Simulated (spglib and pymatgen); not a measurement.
# Sr₃MgIrO₆: one structure

A powder of Sr3MgIrO6 is trigonal.

Simulated powder pattern, Co Kα, λ = 1.79026 Å (kinematic, ideal powder, no thermal factors, no anomalous dispersion; the 18 strongest lines at most, above 1 %, up to 2θ = 90°):

```json
[
 {"2θ (°)": "21.36", "I/Imax (%)": "27"},
 {"2θ (°)": "22.32", "I/Imax (%)": "81"},
 {"2θ (°)": "31.08", "I/Imax (%)": "11"},
 {"2θ (°)": "35.48", "I/Imax (%)": "52"},
 {"2θ (°)": "37.44", "I/Imax (%)": "100"},
 {"2θ (°)": "38.03", "I/Imax (%)": "24"},
 {"2θ (°)": "45.54", "I/Imax (%)": "26"},
 {"2θ (°)": "46.42", "I/Imax (%)": "12"},
 {"2θ (°)": "49.43", "I/Imax (%)": "34"},
 {"2θ (°)": "50.83", "I/Imax (%)": "31"},
 {"2θ (°)": "52.54", "I/Imax (%)": "30"},
 {"2θ (°)": "54.43", "I/Imax (%)": "10"},
 {"2θ (°)": "62.41", "I/Imax (%)": "23"},
 {"2θ (°)": "67.55", "I/Imax (%)": "15"},
 {"2θ (°)": "69.09", "I/Imax (%)": "24"},
 {"2θ (°)": "75.10", "I/Imax (%)": "14"},
 {"2θ (°)": "79.88", "I/Imax (%)": "13"},
 {"2θ (°)": "87.07", "I/Imax (%)": "17"}
]
```

Q: What lattice and cell parameters give these lines?

A: Centring R, a = b = 9.660 Å, c = 11.101 Å, α = β = 90.00°, γ = 120.00°. Lines: 21.36° (1 1 -2 0), 22.32° (0 1 -1 2), 31.08° (2 0 -2 2), 35.48° (1 1 -2 3), 37.44° (3 0 -3 0), 38.03° (1 2 -3 2), 45.54° (0 2 -2 4), 46.42° (1 3 -4 1), 49.43° (3 1 -4 2), 50.83° (2 1 -3 4), 52.54° (2 2 -4 3), 54.43° (0 4 -4 2), 62.41° (1 1 -2 6), 67.55° (3 3 -6 0), 69.09° (3 2 -5 4), 75.10° (2 2 -4 6), 79.88° (6 0 -6 0), 87.07° (1 4 -5 6)+(4 1 -5 6). The structure behind the pattern has space group R-3c, hexagonal axes (No. 167); the lines alone need not fix it.

Structure: Materials Project mp-9454, relaxed with DFT. Analysis: spglib and pymatgen, 0.01 Å.
